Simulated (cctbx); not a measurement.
## Reading a Patterson map

Space group P2_1/c (no. 14), a = 6.9970 Å, b = 13.3740 Å, c = 6.9320 Å, α = 90.00°, β = 118.41°, γ = 90.00°, content Ni4 Mn8 S16.

The data are simulated with cctbx, not measured: Mo Kα, λ = 0.71073 Å, to d = 0.8 Å, 70 % of the full sphere, strongest reflection 5000 counts, noise from counting, a 1.5 % proportional error and a noise floor of 4 counts (s.d.); no absorption.

Patterson synthesis, origin scaled to 1000:

```text
Patterson group P 1 2/m 1
      u       v       w   height  length (A)
  0.000   0.000   0.000   1000.0     0.00
  0.000   0.500   0.000    525.8     6.69
  0.287   0.250   0.063    474.8     3.82
  0.000   0.247   0.500    408.0     4.79
  0.278   0.000   0.553    316.8     4.37
  0.298   0.500   0.571    310.9     7.99
  0.364   0.067   0.255    222.1     2.48
  0.087   0.174   0.211    220.8     2.66
  0.365   0.176   0.756    197.8     4.36
  0.500   0.000   0.000    184.3     3.50
  0.085   0.066   0.707    178.5     2.53
  0.379   0.433   0.279    157.1     6.27
  0.425   0.248   0.380    156.4     4.40
  0.380   0.323   0.779    146.0     5.65
```

Q: Assign the vectors.

A peak at u stands for all pairs with xi − xj = u, with weight Σ ZiZj against Σ Z² = 12232 at the origin. Peak heights follow these weights only roughly, since form factors, motion and series ripples differ, all vectors within 0.55 Å of a peak are counted as merged into it though the farther ones add only part of their weight, and F(000) is left out, which lowers the whole map:

| u | v | w | shortest length (Å) | height | 1000 ΣZiZj/ΣZ² | pairs in the cell |
| --- | --- | --- | --- | --- | --- | --- |
| 0.000 | 0.500 | 0.000 | 6.69 | 526 | 625 | 8 × Ni–Mn, 8 × S–S |
| 0.287 | 0.250 | 0.063 | 3.82 | 475 | 614 | 4 × Ni–Mn, 8 × S–S, 3 × Mn–Mn, 1 × Ni–Ni |
| 0.000 | 0.247 | 0.500 | 4.79 | 408 | 561 | 4 × Ni–Mn, 4 × Mn–Mn, 2 × Ni–Ni |
| 0.278 | 0.000 | 0.553 | 3.37 | 317 | 458 | 8 × Ni–Mn |
| 0.298 | 0.500 | 0.571 | 7.54 | 311 | 435 | 6 × Mn–Mn, 2 × Ni–Ni |
| 0.364 | 0.067 | 0.255 | 2.48 | 222 | 277 | 4 × Ni–S, 4 × Mn–S |
| 0.087 | 0.174 | 0.211 | 2.66 | 221 | 277 | 4 × Ni–S, 4 × Mn–S |
| 0.365 | 0.176 | 0.756 | 4.36 | 198 | 277 | 4 × Ni–S, 4 × Mn–S |
| 0.500 | 0.000 | 0.000 | 3.50 | 184 | 335 | 16 × S–S |
| 0.085 | 0.066 | 0.707 | 2.53 | 178 | 277 | 4 × Ni–S, 4 × Mn–S |

The table stops at ten peaks or at a height of 45, below which ripples compete. In the model behind the data Ni, the heaviest element, has 1 independent site: (0.8520, 0.6149, 0.4628), up to an allowed shift of origin; the Ni–Ni vectors are differences of these positions and their symmetry mates. Elements of similar Z can't be told apart from the map alone. The whole model:

| atom | mult. | x | y | z | Ueq (Å²) |
| --- | --- | --- | --- | --- | --- |
| Ni1 | 4 | 0.8520 | 0.6149 | 0.4628 | 0.0093 |
| Mn1 | 4 | 0.1233 | 0.6239 | 0.0111 | 0.0117 |
| Mn2 | 4 | 0.5603 | 0.6462 | 0.9017 | 0.0124 |
| S1 | 4 | 0.2299 | 0.4475 | 0.2378 | 0.0126 |
| S2 | 4 | 0.7683 | 0.4415 | 0.2521 | 0.0139 |
| S3 | 4 | 0.4783 | 0.6909 | 0.1811 | 0.0150 |
| S4 | 4 | 0.9175 | 0.7050 | 0.1488 | 0.0138 |

The model was made for the exercise: a known structure type with other elements put in, its volume estimated, not relaxed; displacement parameters are assumed.

Measured cost: 0.43 s on 1 thread of Arm Neoverse N1, shared host (cctbx, Patterson map, Mn2NiS4).

[Logs are printed without paths, hosts, clocks, repeated set-up lines and the standing remarks that a program may print on its own settings, such as how far it seeks lower states.]
